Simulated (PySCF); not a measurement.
## Computed properties of Zr(OH)4 (H4O4Zr), SMILES [OH][Zr]([OH])([OH])[OH], multiplicity 1

H4O4Zr, SMILES [OH][Zr]([OH])([OH])[OH], multiplicity 1. The structure is a stationary point at PBE0-D3(BJ)/def2-SVP. The multiplicity is an assumed one; no other spin state was optimised. The isomer is the one that the SMILES or the coordinates give; other isomers of the formula were not compared. The def2 effective core potentials stand for the cores of Zr; spin–orbit coupling is left out. Other conformers were not sampled. All values are computed for the isolated molecule unless a solvent is named; none is compared with measurement here.

**Structure.** The optimised structure has Td symmetry. All 21 harmonic modes at PBE0-D3(BJ)/def2-SVP (PySCF) are real, so it is a minimum. With heavy atoms numbered as in [Zr:1]([OH:2])([OH:4])([OH:6])[OH:8], the shortest bond between them is Zr1–O2 at 1.927 Å and the longest Zr1–O6 at 1.927 Å.

**Vibrations.** The strongest infrared lines (harmonic, unscaled, degenerate partners summed) lie at 290 cm⁻¹ (1318 km/mol, H 59 %, O 37 %), 4047 cm⁻¹ (1021 km/mol, H 94 %), 720 cm⁻¹ (726 km/mol, O 73 %, Zr 23 %). The softest mode is at 173 cm⁻¹ and the zero-point energy is 31.3 kcal/mol.

**Electronic structure.** CAM-B3LYP/def2-TZVP (PySCF) places the frontier levels at -9.96 and 0.61 eV, a gap of 10.57 eV, and gives a dipole moment of 0.00 D and a mean polarisability of 49.9 bohr³. PBE/def2-TZVP (PySCF) at the same geometry gives -6.79 and -0.61 eV, so its gap is 4.39 eV narrower. An orbital gap is neither the optical nor the fundamental gap.

**Excitations.** TDDFT-ωB97X/def2-SVPD (PySCF) has S1 at 7.91 eV (157 nm, f = 0.000, dark); the most intense of the 3 singlets computed lies at 7.91 eV (f = 0.00). Strengths of degenerate partners are summed. T1 (TDA) is at 7.74 eV. TDDFT-PBE/def2-SVPD (PySCF) puts S1 at 6.23 eV. No vertical singlet excitation falls in the visible range (under 3.1 eV).
